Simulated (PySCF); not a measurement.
Gas-phase reaction: ZnH₂ + 2 F₂ → ZnF₂ + 2 HF

Energies from PySCF, thermal terms from the rigid-rotor harmonic-oscillator model, ideal gas at 1 bar. † marks an energy on the PBE0/def2-TZVP geometry and frequencies; other levels use their own. CCSD(T) freezes the core. 6-31G* has spherical d functions here. All species are closed-shell singlets. Zn: all electrons, no relativistic terms. ZnH₂: computed as isolated molecules; such fragments, hydroxides, amides, oligomers or adducts are transient or little studied in the gas. CCSD(T) isn't extrapolated to the basis-set limit; its ΔH°(298 K) is -1135.1 kJ in def2-SVP and -1180.5 kJ in def2-TZVPP. The harmonic model lacks anharmonicity and excited electronic states, which grow with temperature; levels with a mode under 35 cm⁻¹ are left out.

ΔH° and ΔS° at 298 K: CCSD(T)/def2-SVP† -1135 kJ, -4 J/K; HF/6-31G* -1227 kJ, -4 J/K; HF/def2-TZVP† -1264 kJ, -4 J/K.

**Question.** With the heat capacities included, give log10 K (1 bar) at 500, 600, 1000, 1400, 1600 K from CCSD(T)/def2-SVP†, HF/6-31G*, HF/def2-TZVP†.

**Answer.** 
| T (K) | CCSD(T)/def2-SVP† | HF/6-31G* | HF/def2-TZVP† |
|---|---|---|---|
| 500 | 118.4 | 128.0 | 131.9 |
| 600 | 98.7 | 106.7 | 109.9 |
| 1000 | 59.2 | 64.0 | 66.0 |
| 1400 | 42.3 | 45.7 | 47.1 |
| 1600 | 37.0 | 40.0 | 41.2 |
